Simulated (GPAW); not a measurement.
Input and output of a self-consistent single point for TiAu₄ (P1, 5 atoms in the cell) (GPAW)

Level of theory: PBEsol, GPAW PAW datasets PBEsol (made by gpaw-setup) (plane waves; GPAW 25.7.0).

This input was run:

```python
from ase import Atoms
from ase.units import GPa
from gpaw import GPAW

atoms = Atoms(['Ti', 'Au', 'Au', 'Au', 'Au'],
              cell=[[-3.274830, 3.274830, 1.981830],
                    [3.274830, -3.274830, 1.981830],
                    [3.274830, 3.274830, -1.981830]],
              scaled_positions=[[0.001654, 0.008375, 0.003510],
                                [0.770430, 0.588735, 0.385960],
                                [0.209753, 0.393114, 0.594715],
                                [0.610936, 0.216063, 0.826463],
                                [0.407227, 0.793713, 0.189352]],
              pbc=True)

calc = GPAW(mode={'name': 'pw', 'ecut': 850},
            xc='PBEsol',
            kpts={'size': (5, 5, 4), 'gamma': True},
            occupations={'name': 'methfessel-paxton', 'width': 0.272, 'order': 0},
            nbands=-13,
            convergence={'density': 1e-05, 'energy': 1e-05},
            symmetry={'symmorphic': False, 'tolerance': 0.0005},
            maxiter=100)

atoms.calc = calc

energy = atoms.get_potential_energy()
print('Energy (eV):', round(energy, 6))
forces = atoms.get_forces()
print('Forces (eV/Ang):')
print(forces.round(5))
stress = atoms.get_stress()
print('Stress (GPa, Voigt):', (stress / GPa).round(4))
```

Output, abridged:

```
Input parameters:
  convergence: {density: 1e-05,
                energy: 1e-05}
  kpts: {gamma: True,
         size: (5, 5, 4)}
  maxiter: 100
  mode: {ecut: 850,
         name: pw}
  nbands: -13
  occupations: {name: methfessel-paxton,
                order: 0,
                width: 0.272}
  symmetry: {symmorphic: False,
             tolerance: 0.0005}
  xc: PBEsol

species:
  Ti:
    name: Titanium
    Z: 22.0
    valence: 12
    core: 10
    charge: 0.0
    file: Ti.PBEsol.gz

    # Using partial waves for Ti as LCAO basis

  Au:
    name: Gold
    Z: 79.0
    valence: 11
    core: 68
    charge: 0.0
    file: Au.PBEsol.gz

    # Using partial waves for Au as LCAO basis

Reference energy: -2089020.370537  # eV

Spin-paired calculation

Convergence criteria:
 Maximum [total energy] change in last 3 cyles: 1e-05 eV / valence electron
 Maximum integral of absolute [dens]ity change: 1e-05 electrons / valence electron
 Maximum integral of absolute [eigenst]ate change: 4e-08 eV^2 / valence electron
 Maximum number of scf [iter]ations: 100

Symmetries present (total): 1
Symmetries with fractional translations: 0
100 k-points: 5 x 5 x 4 Monkhorst-Pack grid + [0.000000,0.000000,1/8]
51 k-points in the irreducible part of the Brillouin zone
       k-points in crystal coordinates                weights
   0:     0.00000000    0.00000000    0.00000000          1/100
   1:     0.00000000    0.00000000    0.25000000          2/100
   2:     0.00000000    0.00000000    0.50000000          1/100
   [... 7 lines left out ...]
          ...
  50:     0.40000000    0.40000000    0.50000000          2/100

Wave functions: Plane wave expansion
  Cutoff energy: 850.000 eV
  Number of coefficients (min, max): 4713, 4826
  Pulay-stress correction: 0.000000 eV/Ang^3 (de/decut=0.000000)

Occupation numbers: Methfessel-Paxton:
  width: 0.2720  # eV
  order: 0

Eigensolver

Densities:
  Coarse grid: 35*35*35 grid
  Fine grid: 70*70*70 grid
  Total Charge: 0.000000

Density mixing:
  Method: separate
  Backend: pulay
  Linear mixing parameter: 0.05
  old densities: 5
  Damping of long wavelength oscillations: 50

Hamiltonian:
  XC and Coulomb potentials evaluated on a 70*70*70 grid
  External potential:
    NoExternalPotential

XC parameters: PBEsol with 2 nearest neighbor stencil

Number of atoms: 5
Number of atomic orbitals: 49
Number of bands in calculation: 41
Number of valence electrons: 56
Bands to converge: occupied

Density initialized from atomic densities
  41 bands from LCAO basis set

Atomic positions and initial magnetic moments

Positions:
   0 Ti     0.033505   -0.010515    0.012920    ( 0.0000,  0.0000,  0.0000)
   1 Au     0.668933    1.858974    1.928727    ( 0.0000,  0.0000,  0.0000)
   2 Au     2.548067    1.347114    0.016156    ( 0.0000,  0.0000,  0.0000)
   3 Au     1.413384    3.999668    0.001062    ( 0.0000,  0.0000,  0.0000)
   4 Au     1.885772   -0.645580    2.004795    ( 0.0000,  0.0000,  0.0000)

Unit cell:
           periodic     x           y           z      points  spacing
  1. axis:    yes   -3.274830    3.274830    1.981830    35     0.0969
  2. axis:    yes    3.274830   -3.274830    1.981830    35     0.0969
  3. axis:    yes    3.274830    3.274830   -1.981830    35     0.1323

  Lengths:   5.037526   5.037526   5.037526
  Angles:   98.903691  98.903691 133.665893

Effective grid spacing dv^(1/3) = 0.1256

     iter     time        total  log10-change:
                         energy   eigst   dens
iter:   1 --:--:--   -27.839980
iter:   2 --:--:--   -26.423489   -1.62  -1.18
iter:   3 --:--:--   -25.381582   -2.00  -1.26
iter:   4 --:--:--   -24.307317   -1.32  -1.36
iter:   5 --:--:--   -24.185806   -1.85  -1.77
iter:   6 --:--:--   -24.187584   -3.43  -2.14
   [... 4 lines left out ...]
iter:  11 --:--:--   -24.123295   -2.03  -1.96
iter:  12 --:--:--   -24.122252   -3.10  -2.68
iter:  13 --:--:--   -24.122425   -3.50  -2.79
iter:  14 --:--:--   -24.121163   -3.79  -2.78
iter:  15 --:--:--   -24.121006   -4.99  -3.23
iter:  16 --:--:--   -24.120833c  -5.78  -3.75
iter:  17 --:--:--   -24.120723c  -6.35  -3.77
iter:  18 --:--:--   -24.120702c  -6.62  -3.77
iter:  19 --:--:--   -24.120711c  -7.84c -3.81
iter:  20 --:--:--   -24.120727c  -6.90  -3.82
iter:  21 --:--:--   -24.120723c  -8.39c -3.83
iter:  22 --:--:--   -24.120714c  -6.48  -3.83
iter:  23 --:--:--   -24.120697c  -7.35  -3.83
iter:  24 --:--:--   -24.120673c  -7.32  -3.84
iter:  25 --:--:--   -24.120640c  -7.05  -3.85
iter:  26 --:--:--   -24.120636c  -7.07  -3.91
iter:  27 --:--:--   -24.120660c  -7.35  -4.03
iter:  28 --:--:--   -24.120659c  -7.37  -4.23
iter:  29 --:--:--   -24.120657c  -7.92c -4.34
iter:  30 --:--:--   -24.120664c  -6.98  -4.42
iter:  31 --:--:--   -24.120664c  -8.17c -5.16c

Converged after 31 iterations.

Dipole moment: (0.227420, 0.073472, -0.588802) |e|*Ang

Energy contributions relative to reference atoms: (reference = -2089020.370537)

Kinetic:        -54.335482
Potential:      +44.344000
External:        +0.000000
XC:             -14.974570
Entropy (-ST):   -0.086938
Local:           +0.888857
SIC:             +0.000000
--------------------------
Free energy:    -24.164133
Extrapolated:   -24.120664

Showing only first 2 kpts
 Kpt  Band  Eigenvalues  Occupancy
  0    26      9.80028    1.94242
  0    27     10.46206    0.12309
  0    28     10.75746    0.00209
  0    29     10.78657    0.00124

  1    26      9.32939    1.99999
  1    27     10.34290    0.35631
  1    28     10.64601    0.01248
  1    29     10.86961    0.00025

Fermi level: 10.16549

No gap
No difference between direct/indirect transitions
Energy (eV): -24.120664

Forces in eV/Ang:
  0 Ti   -0.37926   -0.05243   -0.12811
  1 Au    0.06399    0.86778    0.49513
  2 Au    0.52233    0.01496   -0.28151
  3 Au   -0.57816   -0.44357    0.09272
  4 Au    0.37108   -0.38673   -0.17825

Stress tensor:
     0.007841     0.000081     0.003769
     0.000081     0.008295    -0.000732
     0.003769    -0.000732     0.007084
Stress (GPa, Voigt): [ 1.2563  1.329   1.1349 -0.1173  0.6038  0.0129]
```

The run converged in 31 iterations. GPAW prints stress with tension positive.

The starting cell comes from a database of computed structures (which also holds hypothetical and non-ambient phases and stackings), without a prior relaxation at this level. Its atoms were displaced at random from the sites of space group no. 87. Spin-orbit coupling is off. Spin polarisation is off. Forces in this geometry exceed 1 eV/Å.

Cost on one core of a shared machine: roughly 10 min.
